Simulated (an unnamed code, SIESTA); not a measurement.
A SIESTA input for a self-consistent single point of LaP2Ru2 (P1, 5 atoms in the cell) (DFT, GGA PBEsol with spin-orbit coupling, numerical atomic orbitals TZP, PseudoDojo PBEsol fully relativistic norm-conserving potentials (rewritten from UPF to PSML)):

```
# files in the folder: La.psml P.psml Ru.psml (PseudoDojo PBEsol fully relativistic)
SystemName  La(PRu)2
SystemLabel La(PRu)2

NumberOfAtoms                5
NumberOfSpecies              3
%block ChemicalSpeciesLabel
  1 57 La
  2 15 P
  3 44 Ru
%endblock ChemicalSpeciesLabel
LatticeConstant              1.0 Ang
%block LatticeVectors
    -2.012715000    2.012715000    5.475625000
     2.012715000   -2.012715000    5.475625000
     2.012715000    2.012715000   -5.475625000
%endblock LatticeVectors
AtomicCoordinatesFormat      Ang
%block AtomicCoordinatesAndAtomicSpecies
     0.058867888    0.013601928   -0.111407066  1
    -0.015817927   -0.016618988    7.146002736  2
    -0.001324366    0.008473530    3.909880982  2
    -0.013493241    2.006717109    2.702779451  3
     1.984478621    0.000545446    2.779618897  3
%endblock AtomicCoordinatesAndAtomicSpecies

XC.functional                GGA
XC.authors                   PBEsol
PAO.BasisSize                TZP
PAO.EnergyShift              0.01 Ry
MeshCutoff                   400 Ry
%block kgrid.MonkhorstPack
    4   0   0  0.0
    0   4   0  0.0
    0   0   6  0.0
%endblock kgrid.MonkhorstPack
OccupationFunction           FD
ElectronicTemperature        0.05 eV
Spin                         spin-orbit
%block DM.InitSpin
  1 0.00 0.00 0.00
  2 0.00 0.00 0.00
  3 0.00 0.00 0.00
  4 0.00 0.00 0.00
  5 0.00 0.00 0.00
%endblock DM.InitSpin

MaxSCFIterations             150
SCF.Mixer.Method             Broyden
SCF.Mixer.Weight             0.25
SCF.Mixer.History            6
SCF.DM.Tolerance             1.0E-05
Diag.ParallelOverK           true
WriteForces                  true
Charge.Mulliken              end
```

Task: Give the unnamed-code input for the same structure, mesh, smearing and functional.

Result: This is the input that was run; spellings and numerical settings could be chosen otherwise.

Input for the unnamed code:
```yaml
crystal:
  lattice:
    - [-2.012715, 2.012715, 5.475625]
    - [2.012715, -2.012715, 5.475625]
    - [2.012715, 2.012715, -5.475625]
  atoms:
    - { symbol: La, position: [-0.006794, 0.004451, 0.018003] }
    - { symbol: P, position: [0.648400, 0.648599, -0.008058] }
    - { symbol: P, position: [0.359131, 0.356697, 0.001776] }
    - { symbol: Ru, position: [0.745311, 0.243449, 0.495158] }
    - { symbol: Ru, position: [0.253953, 0.746803, 0.493121] }
kpoints:
  mp_grid: { grid: [4, 4, 6] }
hamiltonian:
  xc: pbesol
  pseudopotentials: { paw: { folder: ./paw }, kind: paw_fr }
magnetization:
  noncollinear: true
  spin_orbit: true
scf:
  occupations: { method: fermi_dirac, width: 0.05 }
output:
  forces: true
  eigenvalues: true
  stress: true
```

Basis, cutoffs, solver keys and any potentials are the target program's own. This input uses DFT, PBEsol with spin-orbit coupling, plane waves, PAW files made with PBE.

The starting cell comes from a database of computed structures (which also holds hypothetical and non-ambient phases and stackings), without a prior relaxation at this level. Its atoms were displaced at random from the sites of space group no. 139.
